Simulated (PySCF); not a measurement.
C3H8ClFSi, SMILES C(CCl)[Si@H](C)F.

Coordinates come from a ωB97X-D3(BJ)/def2-SVP optimisation. The structure was generated by enumeration; whether it is a known compound was not checked. One conformer was computed; it need not be the lowest.

Two levels are set side by side: TDDFT-PBE/def2-SVPD (PySCF) and TDDFT-M06-2X/def2-SVPD (PySCF). Vertical, same geometry. The lowest singlet is HOMO→LUMO 88 % with PBE and HOMO→LUMO+1 24 %, HOMO→LUMO+3 14 %, HOMO→LUMO+2 13 %, HOMO→LUMO 6 % with the other functional; states are paired by order. Differences are taken from unrounded values.

| quantity | TDDFT-PBE |
|---|---|
| lowest singlet excitation (eV) | 6.68 |
| lowest triplet excitation (TDA) (eV) | 6.22 |

### Question
These are the TDDFT-PBE values. What does TDDFT-M06-2X give? (The exact figures need the calculation; the answer reports its results.)

### Answer

| quantity | TDDFT-M06-2X | TDDFT-PBE minus TDDFT-M06-2X |
|---|---|---|
| lowest singlet excitation (eV) | 7.26 | -0.58 |
| lowest triplet excitation (TDA) (eV) | 6.74 | -0.52 |

A lower first singlet is the usual sign of a functional without exact exchange. Differences between two approximate levels are no errors against the true value.

Rough cost on one machine, each run with all the roots and properties that it gave: TDDFT-M06-2X against TDDFT-PBE about 20 times.
